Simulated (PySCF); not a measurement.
Input for PySCF: D3(BJ) and D4 dispersion corrections on HMoO (SMILES [OH][Mo]), 2S+1 = 4, a spin state set in the input, which need not be the lowest.

```python
from pyscf import gto
from pyscf.dispersion import dftd3, dftd4

mol = gto.M(
    atom='''
    Mo   -0.96495530   -0.68378182   -0.83886231
    O     0.42067034   -0.10573669    0.28505420
    H     0.51111623    0.83689011    0.48348848
    ''',
    basis='def2-svp',
    charge=0, spin=3, verbose=0, max_memory=1800)
d3, d4 = {}, {}
for xc in ['hf', 'pbe', 'blyp', 'revpbe', 'tpss', 'r2scan', 'b3lyp', 'pbe0', 'bhlyp', 'camb3lyp', 'b2plyp']:
    d3[xc] = float(dftd3.DFTD3Dispersion(mol, xc=xc, version='d3bj', atm=False).get_dispersion()['energy'])
    print(f'D3(BJ) {xc:10s} {d3[xc]:14.8f} Eh')
for xc in ['hf', 'pbe', 'blyp', 'revpbe', 'tpss', 'r2scan', 'b3lyp', 'pbe0', 'bhlyp', 'camb3lyp', 'b2plyp']:
    d4[xc] = float(dftd4.DFTD4Dispersion(mol, xc={'camb3lyp': 'cam-b3lyp'}.get(xc, xc), atm=True).get_dispersion()['energy'])
    print(f'D4     {xc:10s} {d4[xc]:14.8f} Eh')
```

Program output:

```
D3(BJ) hf            -0.01343074 Eh
D3(BJ) pbe           -0.00127658 Eh
D3(BJ) blyp          -0.00301661 Eh
D3(BJ) revpbe        -0.00319954 Eh
D3(BJ) tpss          -0.00165718 Eh
D3(BJ) r2scan        -0.00031344 Eh
D3(BJ) b3lyp         -0.00250629 Eh
D3(BJ) pbe0          -0.00113770 Eh
D3(BJ) bhlyp         -0.00216996 Eh
D3(BJ) camb3lyp      -0.00110649 Eh
D3(BJ) b2plyp        -0.00125570 Eh
D4     hf            -0.00697265 Eh
D4     pbe           -0.00184125 Eh
D4     blyp          -0.00415584 Eh
D4     revpbe        -0.00541305 Eh
D4     tpss          -0.00247981 Eh
D4     r2scan        -0.00036619 Eh
D4     b3lyp         -0.00307165 Eh
D4     pbe0          -0.00152127 Eh
D4     bhlyp         -0.00259158 Eh
D4     camb3lyp      -0.00155674 Eh
D4     b2plyp        -0.00124670 Eh
```

The run finished.

Cost: around 0.010 core-seconds (rough).
